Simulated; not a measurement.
# InAg (Pm-3m): phonons and vibrational spectra, part 2 of 2

Task: relax InAg (Pm-3m), then find its harmonic phonons.

DFT PBEsol, scalar-relativistic, plane waves, PAW; PAW set soft_1.

So far. Step 3 (Tight relaxation): The forces vanish by symmetry and the pressure is 0.000 GPa, within the tolerances set. The cell now holds 20.08 Å³/atom. Step 4 (Modes at Γ): Before it was imposed, the acoustic sum rule was missed by 1.6e-5 eV/Å². Small misses are needed for a sound result but don't prove that mesh and cutoff are converged. The lowest optical mode is real, 105 cm⁻¹. The relaxed cell has a = 3.424 Å (conventional setting).

**5. The dispersion**

Stability and thermal properties need the whole zone. Linear response on a 4×4×4 q mesh gives force constants as far as a supercell of that size would.

The input, input.yaml:

```yaml
crystal:
  lattice:
    - [3.4242816456, 0.0, 0.0]
    - [0.0, 3.4242816456, 0.0]
    - [0.0, 0.0, 3.4242816456]
  atoms:
    - { symbol: In, position: [0.5, 0.5, 0.5] }
    - { symbol: Ag, position: [0.0, 0.0, 0.0] }
kpoints:
  mp_grid: { grid: [12, 12, 12] }
hamiltonian:
  xc: pbesol
  pseudopotentials: { kind: paw, paw: { folder: soft_1 }, xc_functional: pbe }
scf:
  occupations: { method: methfessel_paxton, width: 0.2 }
output:
  eigenvalues: true
phonons:
  method: dfpt
  qmesh: [4, 4, 4]
  temperatures: { t_max: 1000, t_step: 50 }
  qpath:
    path:
      - [[0.0, 0.0, 0.0], [0.0, 0.5, 0.0], [0.5, 0.5, 0.0], [0.0, 0.0, 0.0], [0.5, 0.5, 0.5], [0.0, 0.5, 0.0]]
      - [[0.5, 0.5, 0.5], [0.5, 0.5, 0.0]]
    npoints: 10
```

Launch:

```bash
$ dft run input.yaml --threads 4 --pin off --max-ram 10240MiB --backend cpu --events-out ev --progress --plain --runs-dir out
```

Numbers of over 12 decimals in the logs are rounded to 6 here.

What it wrote:

```text
[...]
Crystal: 2 atoms, lattice volume = 40.152 Å³
Basis set: ecut = 420 eV, 751 PW (Γ), exchange–correlation on 48×48×48 points (8 copies of the dense FFT grid, shifted against one another)
Bands: 20, of which v1, the nominal top of the filled ones, is band 16 counted from 1 (15 counted from 0)
Symmetry: 48 space group operations
k-points: 84 of 1728
[...]
SCF iter   1: F=—  HF=-13048.487160 eV  |F-HF|=—  |Δ(HF+E_count)|=         —  Δρ=8.12e-2  dr2=3.32e0  ethr=3.10e-3  ⟨swp⟩=5.0  Hψ=6921  notcnv=0
[...]
SCF iter  10: F=-13047.711095 eV  HF=-13047.711095 eV  |F-HF|=3.64e-12  |Δ(HF+E_count)|=  4.00e-11  S|Δr|=    0.00e0  Δρ=1.27e-7  dr2=9.46e-12  ethr=1.00e-12  ⟨swp⟩=6.0  Hψ=7283  notcnv=0
SCF 1 converged in 10 iterations: F = -13047.711095 eV  dr2 = 9.46e-12
[...]
SCF iter   1: F=—  HF=-13047.711096 eV  |F-HF|=—  |Δ(HF+E_count)|=         —  Δρ=1.64e-7  dr2=9.29e-12  ethr=3.46e-9  ⟨swp⟩=4.1  Hψ=12377  notcnv=0
eigensolver tolerance schedule: the retry pair's looser diagonalisation over-reported the residual by 119182.81 of it (diagonalisation noise at 0.15 of the residual, at the tolerance the schedule requests for it); recorded, not acted on — ethr = c·dr2/N_el stays at c = 1.0e-1
[...]
SCF iter   2: F=-13047.711095 eV  HF=-13047.711095 eV  |F-HF|=5.46e-12  |Δ(HF+E_count)|=   4.35e-7  S|Δr|=    0.00e0  Δρ=1.18e-7  dr2=7.55e-12  ethr=1.00e-12  ⟨swp⟩=5.9  Hψ=6584  notcnv=0
SCF 2 converged in 2 iterations: F = -13047.711095 eV  dr2 = 7.55e-12
phonons: the bands overlap, so this run is a metal and interpolates without the dipole-dipole term. If the crystal is really an insulator or semiconductor, its LO-TO splitting is missing
NSCF: frozen V_eff on 84 k-points
[...]
DFPT response loops at q = (0, 0, 0) (fractional): preconditioner auto → Kerker (q_TF=auto, 2.627 Å⁻¹) (partly filled bands, converged f_vac=0.000); β = 1.00, the filter's whole step (`scf.mixing.beta` (0.50) is not read by the response loops under this deck's `scf.mixing.preconditioner`; to damp them name `kerker` or `kerker_dos`, under which they read `scf.mixing.beta`, and type it under 1.00, their step now; both keys bind the ground state too); Broyden in place of MSR1
[...]
SCF converged after 10 iterations
[...]
Free energy (F): -13047.711095 eV
[...]
Internal energy: -13047.710535 eV  (E = F + TS)
E sigma→0 (E₀):  -13047.710955 eV
Entropy (-TS):   -0.000560 eV (-0.280 meV/atom)
Fermi energy:    14.507832 eV
[...]
--- Band table (eV; the first three rows and the last of 84) ---
  k-point 0: bands = [... 12 lower, 9.7781, 9.7781, 9.7781, 17.6137, 17.6137, 17.6137, 20.9086, 22.9390]
  k-point 1: bands = [... 12 lower, 9.7383, 9.7383, 9.7757, 16.7344, 17.7762, 17.7762, 21.3347, 22.9563]
  k-point 2: bands = [... 12 lower, 9.6336, 9.6336, 9.7689, 15.1373, 18.2478, 18.2478, 21.7078, 23.0081]
  k-point 83: bands = [... 12 lower, 10.1511, 10.1511, 13.3587, 16.8134, 16.8134, 16.8134, 16.9907, 16.9907]
--- Phonons (Γ-DFPT): 2 representative perturbations + reference (Σ response iterations 6) ---
  ASR residual: 1.814e-5 → 0.000e0 eV/Å²; symmetrization residual: 7.381e-6 eV/Å²
  ASR residual per site (eV/Å²): 1.26e-5 1.81e-5
  Γ frequencies (cm⁻¹): 0.00 0.00 0.00 105.24 105.24 105.24
--- Phonons (arbitrary-q DFPT): 10 irreducible q on the 4×4×4 mesh ---
  q = [0.0000, 0.0000, 0.0000] (star 1, of the zone-centre solve; hermiticity 6.52e-6, symmetrization 1.57e-11): -0.00 0.00 0.00 105.24 105.24 105.24
  q = [0.0000, 0.0000, 0.2500] (star 6, 4 solved perturbations in 1848 linear systems a pass and spin channel, the states on 588 of 1728 k-point pairs; hermiticity 1.67e-5, symmetrization 8.76e-12): 32.50 32.50 54.86 95.18 95.18 110.65
[...]
q = [0.0000, 0.2500, -0.5000] (star 12, 6 solved perturbations on 588 of 1728 k-point pairs; hermiticity 9.22e-6, symmetrization 6.56e-8): 22.27 44.02 71.52 74.35 119.08 130.04
[...]
sum rule: each row above includes the acoustic sum rule's correction from the zone centre's row sums; it moved no ω² by more than (0.21 cm⁻¹)²
  mesh force constants: q→R imaginary residual 4.24e-18; ASR residual 1.814e-5 → 0.000e0 eV/Å²; symmetrization residual 1.332e-15 eV/Å²
  interpolated dispersion: 62 rows × 6 modes
  density of states and harmonic sums: on the 20×20×20 q-mesh, interpolated from the force constants of a 4×4×4 supercell (no non-analytic term)
  largest difference from the sums on the solved wave vectors: F 3.30e-2 eV, S 4.26e-5 and C_V 9.56e-6 eV/K
  zero-point energy: 0.027064 eV/cell   skipped modes (ω ≤ 0): 178, of them read as no rigid motion or as one in doubt: 175 (6.263e-1 modes/cell left out, lowest -47.05 cm⁻¹)   left out of the sums: 1.04e-1 of the cell's modes: C_V's classical limit lies that fraction below 3 k_B per atom; for a crystal, a wire or a layer, F and S can be off by more, and a phonons.interpolated_qmesh denser along its periods is the remedy for the sampling
```

It took 4.8 min on 4 threads of Arm Neoverse V1, shared host; peak memory 2.1 GiB; 19 min of CPU time.

This step gave:

```yaml
sum_rule_residual_before_enforcement: 1.81e-5 eV/Å²
lowest_frequency_on_the_path: -47.05 cm⁻¹
highest_frequency_on_the_path_or_at_a_solved_wavevector: 136.8 cm⁻¹
lowest_mode_on_the_q_mesh_acoustic_modes_at_gamma_apart: -47.05 cm⁻¹
```

Frequencies (cm⁻¹) solved at each irreducible wavevector; negative means imaginary. Frequencies by wavevector, by row:

| q in reciprocal lattice units | star | mode 1 | mode 2 | mode 3 | mode 4 | mode 5 | mode 6 |
| --- | --- | --- | --- | --- | --- | --- | --- |
| 0 0 0 | 1 | 0 | 0 | 0 | 105.2 | 105.2 | 105.2 |
| 0 0 0.25 | 6 | 32.5 | 32.5 | 54.9 | 95.2 | 95.2 | 110.7 |
| 0 0 -0.5 | 3 | 62.6 | 62.6 | 73.2 | 73.2 | 76.3 | 113.4 |
| 0 0.25 0.25 | 12 | -27.1 | 47.5 | 67.6 | 88.5 | 101.6 | 121.7 |
| 0 0.25 -0.5 | 12 | 22.3 | 44 | 71.5 | 74.3 | 119.1 | 130 |
| 0 -0.5 -0.5 | 3 | -47 | -47 | 71.9 | 71.9 | 136.8 | 136.8 |
| 0.25 0.25 0.25 | 8 | 26.6 | 26.6 | 54.5 | 112.1 | 112.1 | 115.9 |
| 0.25 0.25 -0.5 | 12 | -14.7 | 39.1 | 64.5 | 90.4 | 120 | 124.7 |
| 0.25 -0.5 -0.5 | 6 | 9.6 | 9.6 | 70.9 | 91.1 | 125.9 | 125.9 |
| -0.5 -0.5 -0.5 | 1 | 66.5 | 66.5 | 66.5 | 98.8 | 98.8 | 98.8 |

Interpolated from a 4×4×4 q mesh. Phonon branches along the path, in cm⁻¹:

| point | branch 1 | branch 2 | branch 3 | branch 4 | branch 5 | branch 6 |
| --- | --- | --- | --- | --- | --- | --- |
| Γ | 0 | 0 | 0 | 105 | 105 | 105 |
| halfway | 32 | 32 | 55 | 95 | 95 | 111 |
| X | 63 | 63 | 73 | 73 | 76 | 113 |
| halfway | 22 | 44 | 72 | 74 | 119 | 130 |
| M | -47 | -47 | 72 | 72 | 137 | 137 |
| halfway | -27 | 48 | 68 | 88 | 102 | 122 |
| Γ | 0 | 0 | 0 | 105 | 105 | 105 |
| halfway | 27 | 27 | 54 | 112 | 112 | 116 |
| R | 66 | 66 | 66 | 99 | 99 | 99 |
| halfway | -15 | 39 | 64 | 90 | 120 | 125 |
| X | 63 | 63 | 73 | 73 | 76 | 113 |
| jump to R | 66 | 66 | 66 | 99 | 99 | 99 |
| halfway | 10 | 10 | 71 | 91 | 126 | 126 |
| M | -47 | -47 | 72 | 72 | 137 | 137 |

The phonon branches as a text plot (rows in cm⁻¹):

```
    133 |           *******                                   ***
    125 |         ***     ****           ***       ****      *
    118 |        *            *         *   *     **** **  **
    110 |  ******  *       **  **   ******** *   *    *  *
    102 |***      *          *  ****   *    *****      *  *
     95 |   **                **    ***          ***       ***
     87 |     *  *         ***                      **  *
     79 |      **        **                           ** *    **
     72 |      ***********    *      **                 ** ******
     64 |    ** ***       *  *         *     **************
     56 |   *  *  **       **  *        *   **        **
     49 |     *   *          *      *      *     *   * *
     41 |  * *            *     *        ** *     * *      *
     33 |   *      **         *          ***      **  *     *
     26 | *                    *   *    *
     18 |  *                    **     *
     10 |**                      *                 * *       *
      3 |*                        **
     -5 |                        *  ***
    -13 |            *   *      *                   *
    -20 |           *          *
    -28 |                  ****
    -36 |            **  **                                   *
    -43 |             ***                                      **
         Γ      X      M          Γ            R        X|R     M
```

The phonon density of states has structure finer than the step of the table below, so its rows give means over 10 cm⁻¹, whole bins alone (the curve runs from -47 to 137 cm⁻¹). Peaks (cm⁻¹: height): 69.0: 0.0853, 93.0: 0.0636, 123.0: 0.0965.

Tetrahedra on a 20×20×20 mesh, mean over bins of 2 cm-1. Interpolated from a 4×4×4 q mesh. The phonon density of states by wavenumber; means over each step:

| wavenumber (cm⁻¹) | phonon density of states (1/cm⁻¹/cell) |
| --- | --- |
| -40 | 0.00673 |
| -30 | 0.0138 |
| -20 | 0.0186 |
| -10 | 0.0164 |
| 0 | 0.0126 |
| 10 | 0.0135 |
| 20 | 0.0184 |
| 30 | 0.0271 |
| 40 | 0.0350 |
| 50 | 0.0346 |
| 60 | 0.0519 |
| 70 | 0.0540 |
| 80 | 0.0308 |
| 90 | 0.0483 |
| 100 | 0.0472 |
| 110 | 0.0378 |
| 120 | 0.0800 |
| 130 | 0.0493 |

The partial phonon density of states has structure finer than the step of the table below, so its rows give means over 10 cm⁻¹, whole bins alone (the curve runs from -56.3 to 151 cm⁻¹). Peaks (cm⁻¹: height): Ag -15.9: 0.0148, 67.5: 0.0678, 123.5: 0.0279; In -15.9: 0.0097, 94.8: 0.0428, 123.5: 0.0613.

Phonopy on the run's constants, 17x17x17 mesh, Gaussian sigma 2.0 cm-1. Interpolated from a 4×4×4 q mesh. Partial phonon density of states against wavenumber; means over each step; values in 1/cm⁻¹/cell:

| wavenumber (cm⁻¹) | Ag | In |
| --- | --- | --- |
| -50 | 4.8e-4 | 2.5e-4 |
| -40 | 0.00457 | 0.00246 |
| -30 | 0.00937 | 0.00538 |
| -20 | 0.0133 | 0.00848 |
| -10 | 0.0111 | 0.00703 |
| 0 | 0.00322 | 0.00223 |
| 10 | 0.00604 | 0.00406 |
| 20 | 0.0127 | 0.00818 |
| 30 | 0.0180 | 0.0104 |
| 40 | 0.0219 | 0.0118 |
| 50 | 0.0240 | 0.0109 |
| 60 | 0.0419 | 0.0105 |
| 70 | 0.0464 | 0.00914 |
| 80 | 0.00725 | 0.0231 |
| 90 | 0.0118 | 0.0357 |
| 100 | 0.0133 | 0.0333 |
| 110 | 0.0129 | 0.0270 |
| 120 | 0.0239 | 0.0529 |
| 130 | 0.0161 | 0.0335 |
| 140 | 0.00179 | 0.00346 |

Second derivatives of the energy by pair, one row for each kind of neighbour of each atom listed. Each entry sums the pair over the periodic images of the supercell that the q mesh stands for, and in a polar crystal it holds the long-range dipole part too. Force constants by pair, by row:

| atom | neighbour | distance (Å) | third of the trace (eV/Å²) | along the pair's line (eV/Å²) |
| --- | --- | --- | --- | --- |
| In1 | itself | 0 | 3.686 | – |
| In1 | Ag | 2.966 | -0.2977 | -1.283 |
| In1 | In | 3.424 | -0.1611 | -0.6619 |
| In1 | In | 4.843 | -0.031 | -0.1219 |
| In1 | Ag | 5.679 | 0.0079 | 0.0221 |
| In1 | In | 5.931 | 6.00e-4 | -0.0234 |
| In1 | In | 6.849 | -0.0213 | -0.0712 |
| In1 | Ag | 7.463 | -0.0029 | -0.0138 |
| Ag2 | itself | 0 | 2.048 | – |
| Ag2 | In | 2.966 | -0.2977 | -1.283 |
| Ag2 | Ag | 3.424 | 0.0013 | -0.0523 |
| Ag2 | Ag | 4.843 | -0.0123 | -0.0421 |
| Ag2 | In | 5.679 | 0.0079 | 0.0221 |
| Ag2 | Ag | 5.931 | 0.0182 | 0.0758 |
| Ag2 | Ag | 6.849 | -0.0188 | -0.0461 |
| Ag2 | In | 7.463 | -0.0029 | -0.0138 |

Symmetry leaves 10 wavevectors to solve. The lowest mode among them, the acoustic zeros apart, lies at q = (0, -0.5, -0.5) and is imaginary, 47.0i cm⁻¹, so the energy falls along it.

**6. Another isotope, element Ag, natural mass 107.868 amu**

An isotope changes the mass and not the force constants, so no new electronic calculation is needed; the shifts show which modes move this element.

The same force constants with the mass of Ag changed from 107.868 to 108.905 u (phonopy, no LO-TO term). Both lists are sorted by frequency; levels can cross, so a row need not hold one and the same mode. Modes under 3 cm⁻¹ are left out. Isotope shifts, by row:

| q | rank | natural mass (cm⁻¹) | changed mass (cm⁻¹) |
| --- | --- | --- | --- |
| 0 0 0 | 4 | 105.2 | 105 |
| 0 0 0 | 5 | 105.2 | 105 |
| 0 0 0 | 6 | 105.2 | 105 |
| 0 0 0.25 | 1 | 32.5 | 32.42 |
| 0 0 0.25 | 2 | 32.5 | 32.42 |
| 0 0 0.25 | 3 | 54.86 | 54.66 |
| 0 0 0.25 | 4 | 95.18 | 94.97 |
| 0 0 0.25 | 5 | 95.18 | 94.97 |
| 0 0 0.25 | 6 | 110.7 | 110.5 |
| 0 0 -0.5 | 1 | 62.58 | 62.28 |
| 0 0 -0.5 | 2 | 62.58 | 62.28 |
| 0 0 -0.5 | 3 | 73.2 | 73.2 |
| 0 0 -0.5 | 4 | 73.2 | 73.2 |
| 0 0 -0.5 | 5 | 76.27 | 75.9 |
| 0 0 -0.5 | 6 | 113.4 | 113.4 |
| 0 0.25 0.25 | 1 | -27.06 | -26.98 |
| 0 0.25 0.25 | 2 | 47.55 | 47.42 |
| 0 0.25 0.25 | 3 | 67.64 | 67.34 |
| 0 0.25 0.25 | 4 | 88.47 | 88.29 |
| 0 0.25 0.25 | 5 | 101.6 | 101.6 |
| 0 0.25 0.25 | 6 | 121.7 | 121.4 |

A mode of this element alone would shift by -0.48 %. The highest zone-centre frequency without the field goes from 105.2 to 105.0 cm⁻¹ (-0.2 %). The product of the frequency ratios over all optical modes at Γ is 0.993; the product rule, (m/m′)^(3k/2) (M′/M)^(3/2) with k = 1 such atoms and M the mass of the cell, gives 0.993.

**7. Another isotope, element In, natural mass 114.818 amu**

The same for In, from 114.82 to 112.90 u.

The same force constants with the mass of In changed from 114.818 to 112.904 u (phonopy, no LO-TO term). Both lists are sorted by frequency; levels can cross, so a row need not hold one and the same mode. Modes under 3 cm⁻¹ are left out. Isotope shifts, by row:

| q | rank | natural mass (cm⁻¹) | changed mass (cm⁻¹) |
| --- | --- | --- | --- |
| 0 0 0 | 4 | 105.2 | 105.7 |
| 0 0 0 | 5 | 105.2 | 105.7 |
| 0 0 0 | 6 | 105.2 | 105.7 |
| 0 0 0.25 | 1 | 32.5 | 32.63 |
| 0 0 0.25 | 2 | 32.5 | 32.63 |
| 0 0 0.25 | 3 | 54.86 | 54.97 |
| 0 0 0.25 | 4 | 95.18 | 95.62 |
| 0 0 0.25 | 5 | 95.18 | 95.62 |
| 0 0 0.25 | 6 | 110.7 | 111.4 |
| 0 0 -0.5 | 1 | 62.58 | 62.58 |
| 0 0 -0.5 | 2 | 62.58 | 62.58 |
| 0 0 -0.5 | 3 | 73.2 | 73.82 |
| 0 0 -0.5 | 4 | 73.2 | 73.82 |
| 0 0 -0.5 | 5 | 76.27 | 76.27 |
| 0 0 -0.5 | 6 | 113.4 | 114.3 |
| 0 0.25 0.25 | 1 | -27.06 | -27.15 |
| 0 0.25 0.25 | 2 | 47.55 | 47.72 |
| 0 0.25 0.25 | 3 | 67.64 | 67.68 |
| 0 0.25 0.25 | 4 | 88.47 | 88.89 |
| 0 0.25 0.25 | 5 | 101.6 | 102.4 |
| 0 0.25 0.25 | 6 | 121.7 | 122.3 |

A mode of this element alone would shift by +0.84 %. The highest zone-centre frequency without the field goes from 105.2 to 105.7 cm⁻¹ (+0.4 %). The product of the frequency ratios over all optical modes at Γ is 1.012; the product rule, (m/m′)^(3k/2) (M′/M)^(3/2) with k = 1 such atoms and M the mass of the cell, gives 1.012.

**8. Results**

```
space group after relaxation (within 0.01 Å)            : Pm-3m
volume per atom                                         : 20.1 Å³
electronic character                                    : no gap on this mesh
highest optical mode at the zone centre (no LO-TO term) : 105 cm⁻¹
lowest optical zone-centre mode                         : 105 cm⁻¹
lowest mode on the q mesh (acoustic modes at Γ apart)   : -47.0 cm⁻¹
highest frequency on the path or at a solved wavevector : 137 cm⁻¹
imaginary modes on the 4×4×4 q mesh                     : yes
```

**Reading.** Modes are clearly imaginary (beyond 10i cm⁻¹) at 3 of the 10 irreducible wavevectors, most at q = (0, -0.5, -0.5) (47.0i cm⁻¹), so this structure is not a minimum of the energy. The optical modes at Γ form one degenerate level at 105 cm⁻¹. With no gap, or one that is small against the smearing, the frequencies hang on the k mesh and the smearing, most of all near Kohn anomalies. The PAW files were made for PBE and serve the other functionals too. These are harmonic frequencies at zero temperature: anharmonic shifts, linewidths and thermal expansion are left out.

[Logs are printed without paths, hosts, clocks, repeated set-up lines and the standing remarks that a program may print on its own settings, such as how far it seeks lower states.]

[Hosts, paths, dates, database ids (printed as entryN), source tags and the programs' standing remarks are cut or masked in the printed files.]
